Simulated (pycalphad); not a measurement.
**Effect of Zn content in Mg-Zn-Al-Cu**

Source of the numbers: pycalphad with the COST 507 light-alloy database (1999); pressure 1 atm. These are 1990s assessments: newer ones move some temperatures and phases. The system is extrapolated from its subsystems; higher-order compounds may be missing. Amounts are mole fractions of atoms.

Problem. One of these alloys has its liquidus at 613 °C, its solidus at 360 °C, and holds hcp 0.96, MGZN 0.04, LAVES_C36 under 0.01 at 302 °C. Which?
(A) Mg-13.53Zn-0.9101Al-0.5239Cu (wt.%)
(B) Mg-9.28Zn-0.9366Al-0.5392Cu (wt.%)
(C) Mg-7.063Zn-0.9505Al-0.5472Cu (wt.%)
(D) Mg-24.93Zn-0.8388Al-0.4829Cu (wt.%)

Solution. B, Mg-9.28Zn-0.9366Al-0.5392Cu (wt.%). The others: Mg-7.063Zn-0.9505Al-0.5472Cu (wt.%), liquidus 621, solidus 391; Mg-13.53Zn-0.9101Al-0.5239Cu (wt.%), liquidus 597, solidus 353; Mg-24.93Zn-0.8388Al-0.4829Cu (wt.%), liquidus 547, solidus 344

Database names, with the compositions (at.%) that they take in these runs: LAVES_C36: Zn 40-52 Mg 33 Cu 13-20 Al 2-7; MGZN: Zn 46-49 Mg 48 Cu 1-5 Al 1-3.
